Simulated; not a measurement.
A run for the program: R-B3LYP/def2-TZVPP on C4H10O (SMILES CCCCO).

Input for the program:
```yaml
crystal:
  periodic: [false, false, false]
  atoms:
    - {symbol: C, position_ang: [-2.15117217, 0.13699205, -0.19718909]}
    - {symbol: C, position_ang: [-0.79107151, -0.55052647, -0.27658615]}
    - {symbol: C, position_ang: [0.35678878, 0.34602909, 0.18299480]}
    - {symbol: C, position_ang: [1.71357382, -0.33653109, 0.09431361]}
    - {symbol: O, position_ang: [2.78097183, 0.47304072, 0.57746031]}
    - {symbol: H, position_ang: [-2.95314076, -0.52571065, -0.52706644]}
    - {symbol: H, position_ang: [-2.17702754, 1.03016864, -0.82599254]}
    - {symbol: H, position_ang: [-2.37448592, 0.44748978, 0.82611574]}
    - {symbol: H, position_ang: [-0.80459181, -1.45849880, 0.33479445]}
    - {symbol: H, position_ang: [-0.60699652, -0.87868501, -1.30473849]}
    - {symbol: H, position_ang: [0.37260907, 1.25670674, -0.42873967]}
    - {symbol: H, position_ang: [0.19224207, 0.66643932, 1.21600958]}
    - {symbol: H, position_ang: [1.72524436, -1.23268572, 0.71762407]}
    - {symbol: H, position_ang: [1.90626923, -0.65560268, -0.93874866]}
    - {symbol: H, position_ang: [2.81078710, 1.28137407, 0.05434048]}
basis:
  gaussian:
    orbitals: def2-TZVPP
hamiltonian:
  xc: {name: B3LYP}
scf: {lower_state_search: off}
```

Q: Give the final energy of this run.

A: -233.7706 hartree.

Q: How many basis functions does it have, and what does it roughly cost on one machine?

A: 295 functions; around 8 core-seconds (rough).
